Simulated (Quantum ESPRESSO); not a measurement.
Field gradients of NaNbSO2 from the PAW reconstruction of the field gradient on a scalar-relativistic PBE ground state (a modified build of Quantum ESPRESSO, JTH datasets), 30 Ha, k-mesh 6×6×6 through Γ:

```
CELL_PARAMETERS angstrom
      3.93913     0.00000     0.00000
      0.00000     3.93913     0.00000
      0.00000     0.00000     5.02040
ATOMIC_POSITIONS crystal
  Na 0.00000 0.00000 0.00000
  Nb 0.50000 0.50000 0.50000
  S  0.50000 0.50000 0.00000
  O  0.00000 0.50000 0.50000
  O  0.50000 0.00000 0.50000
```
The cell was made here from a computed Materials Project entry: one of 3 O replaced by S, cell and atoms relaxed (PBE without dispersion, pw.x of Quantum ESPRESSO, symmetry kept). The parent is NaNbO3 in Pm-3m; whether this form has been observed was not checked. The swapped cell is a model, not a known phase. Stability against distortions was not tested. The run has no spin polarisation.

Vzz is the sum of three terms, each taken along its main axis: the smooth valence density, the ions (nucleus and frozen core) with the augmentation charges of all other spheres, and the all-electron minus smooth density in the atom's own sphere. The split hangs on the datasets.  Cores are frozen. Against all-electron runs on small test molecules, this scheme's |Vzz| missed by −3 % on S, −2 to +6 % on O. Na, Nb had no test against all-electron runs.

```tsv
site	smooth valence density	ions and other spheres	own sphere	Vzz (a.u.)
Na (atom 1)	-0.001	0.010	(withheld)	(withheld)
Nb (atom 2)	0.253	-0.240	(withheld)	(withheld)
S (atom 3)	-0.358	0.380	(withheld)	(withheld)
O (atoms 4, 5)	0.555	-0.490	(withheld)	(withheld)
```

### Question
Some entries are withheld; supply them.

### Answer

- Na (atom 1), own sphere: 0.137
- Na (atom 1), Vzz (a.u.): 0.145
- Nb (atom 2), own sphere: 2.430
- Nb (atom 2), Vzz (a.u.): 2.442
- S (atom 3), own sphere: 0.593
- S (atom 3), Vzz (a.u.): 0.615
- O (atoms 4, 5), own sphere: 0.261
- O (atoms 4, 5), Vzz (a.u.): 0.326
